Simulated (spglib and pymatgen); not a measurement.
Simulated powder pattern, Cu Kα1, λ = 1.54056 Å (kinematic, ideal powder, no thermal factors, no anomalous dispersion; the 14 strongest lines at most, above 1 %, up to 2θ = 90°):

```
2θ (°)  I/Imax (%)
------  ----------
19.43           58
21.77           30
24.54           75
33.51           93
36.39           78
41.57           75
50.30           42
54.74          100
63.65           34
65.47           48
72.40           14
72.99           18
77.28          9.4
86.91          9.3
```

Question: Which structure gives this pattern?
A) Mn(AsO3)2, P-31m (No. 162), a = b = 4.8130 Å, c = 4.6815 Å, α = β = 90.00°, γ = 120.00°
B) LiMnO2, C2/m (No. 12), a = 5.4407 Å, b = 2.8099 Å, c = 5.3578 Å, α = γ = 90.00°, β = 116.23°
C) YMnO3, P6₃/mmc (No. 194), a = b = 3.5821 Å, c = 11.2536 Å, α = β = 90.00°, γ = 120.00°
D) MgMnO3, R-3, hexagonal axes (No. 148), a = b = 4.9342 Å, c = 13.6959 Å, α = β = 90.00°, γ = 120.00°

Answer: D, MgMnO3, R-3, hexagonal axes (No. 148), a = b = 4.9342 Å, c = 13.6959 Å, α = β = 90.00°, γ = 120.00°

Other candidates: YMnO3, DFT-relaxed, Materials Project mp-19227; LiMnO2, DFT-relaxed, Materials Project mp-754656; Mn(AsO3)2, DFT-relaxed, Materials Project mp-19409.

Coordinates from mp-770618 of the Materials Project (computed, not measured). Analysis: spglib and pymatgen, 0.01 Å.
